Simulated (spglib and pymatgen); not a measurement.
```cif
data_Ba4O16Tl8
_chemical_formula_sum 'Ba4 Tl8 O16'
_space_group_name_H-M_alt 'Pnma'
_space_group_IT_number 62
_space_group_name_Hall '-P 2ac 2n'
_cell_length_a 10.39790
_cell_length_b 3.48897
_cell_length_c 12.05973
_cell_angle_alpha 90.000
_cell_angle_beta 90.000
_cell_angle_gamma 90.000
loop_
_space_group_symop_operation_xyz
  'x, y, z'
  '-x, -y, -z'
  '-x+1/2, -y, z+1/2'
  'x+1/2, y, -z+1/2'
  'x+1/2, -y+1/2, -z+1/2'
  '-x+1/2, y+1/2, z+1/2'
  '-x, y+1/2, -z'
  'x, -y+1/2, z'
loop_
_atom_site_label
_atom_site_type_symbol
_atom_site_symmetry_multiplicity
_atom_site_Wyckoff_symbol
_atom_site_fract_x
_atom_site_fract_y
_atom_site_fract_z
_atom_site_occupancy
Ba1 Ba 4 c 0.24543 0.75000 0.34895 1
Tl1 Tl 4 c 0.42164 0.25000 0.10797 1
Tl2 Tl 4 c 0.07421 0.75000 0.10828 1
O1 O 4 c 0.02080 0.25000 0.71914 1
O2 O 4 c 0.42322 0.25000 0.42510 1
O3 O 4 c 0.11915 0.25000 0.48347 1
O4 O 4 c 0.20758 0.25000 0.16387 1
```

**Question.** Describe the stacking of atomic layers parallel to (010) and the surface mesh of an ideal cut.

**Answer.** Surface mesh 10.398 Å × 12.060 Å, angle 90.0°, area 125.40 Å². The stacking repeats (up to a lateral shift) every 3.489 Å. Layers (atoms within 0.1 Å grouped), per mesh:

| layer | height (Å) | atoms | formal charge | gap to next (Å) |
|---|---|---|---|---|
| 1 | 0.00 | Ba2 O8 Tl4 | 0 | 1.74 |
| 2 | 1.74 | Ba2 O8 Tl4 | 0 | 1.74 |

With formal charges Ba +2, Tl +3, O -2: every layer is neutral, Tasker type I (non-polar).

Coordinates from mp-754897 of the Materials Project (computed, not measured). (spglib and pymatgen; tolerance 0.01 Å.)
